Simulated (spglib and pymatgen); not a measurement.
## BaYCuTe3 structure problem

The cell below is in an arbitrary setting: basis, origin, orientation and order of atoms are not standard.

```
CELL_PARAMETERS angstrom
      2.22132     7.49477    11.44983
      4.44263     0.00000     0.00000
      0.00000     0.00000   -11.44983
ATOMIC_POSITIONS crystal
  Ba 0.34430 0.95816 0.55795
  Ba 0.34678 0.45692 0.06043
  Cu 0.78060 0.74001 0.49425
  Cu 0.91048 0.67507 0.12413
  Te 0.98614 0.13724 0.69979
  Te 0.57278 0.84392 0.09765
  Te 0.11830 0.57116 0.52073
  Te 0.11830 0.57116 0.14317
  Te 0.70494 0.27784 0.91859
  Te 0.57278 0.84392 0.47521
  Y  0.84554 0.20754 0.80919
  Y  0.84554 0.20754 0.30919
```

Problem. Reduce this cell to its standard setting and name the space group.

Solution. Orthorhombic, point group mmm, Pearson symbol oS24; the primitive cell holds 12 atoms. Sites, in one of the equivalent choices of origin:

Space group Cmcm (No. 63); a = 4.443 Å, b = 14.990 Å, c = 11.450 Å, α = β = γ = 90.00°

```tsv
atom	site	symmetry	x	y	z
Ba	4c	m2m	0.0000	0.2494	0.7500
Y	4a	2/m..	0.0000	0.0000	0.0000
Cu	4c	m2m	0.0000	0.4675	0.2500
Te	8f	m..	0.0000	0.3636	0.0612
Te	4c	m2m	0.0000	0.0703	0.2500
```

Coordinates from mp-10336 of the Materials Project (computed, not measured). (spglib and pymatgen; tolerance 0.01 Å.)
